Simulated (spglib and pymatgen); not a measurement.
Simulated powder pattern, Co Kα, λ = 1.79026 Å (kinematic, ideal powder, no thermal factors, no anomalous dispersion; the 14 strongest lines at most, above 1 %, up to 2θ = 90°):

| 2θ (°) | I/Imax (%) |
|---|---|
| 22.11 | 33 |
| 36.54 | 9.8 |
| 38.51 | 18 |
| 44.84 | 25 |
| 45.09 | 10 |
| 45.61 | 100 |
| 48.11 | 29 |
| 49.88 | 35 |
| 50.87 | 12 |
| 52.59 | 23 |
| 70.13 | 8.5 |
| 74.66 | 25 |
| 82.52 | 28 |
| 88.00 | 9.8 |

**Question.** Pick the candidate that matches the pattern.
A. La2Ni7, R-3m, hexagonal axes (No. 166), a = b = 5.0160 Å, c = 36.9762 Å, α = β = 90.00°, γ = 120.00°
B. La2Rh7, R-3m, hexagonal axes (No. 166), a = b = 5.3384 Å, c = 39.9513 Å, α = β = 90.00°, γ = 120.00°
C. Ce7Ir3, P6₃mc (No. 186), a = b = 9.8804 Å, c = 6.1373 Å, α = β = 90.00°, γ = 120.00°
D. La2Ir7, R-3m, hexagonal axes (No. 166), a = b = 5.4294 Å, c = 39.5287 Å, α = β = 90.00°, γ = 120.00°

**Answer.** D, La2Ir7, R-3m, hexagonal axes (No. 166), a = b = 5.4294 Å, c = 39.5287 Å, α = β = 90.00°, γ = 120.00°

Other candidates: Ce7Ir3, DFT-relaxed, Materials Project mp-1106112; La2Rh7, DFT-relaxed, Materials Project mp-1190346; La2Ni7, DFT-relaxed, Materials Project mp-1188908.

Coordinates from mp-1190236 of the Materials Project (computed, not measured). Analysis: spglib and pymatgen, 0.01 Å.
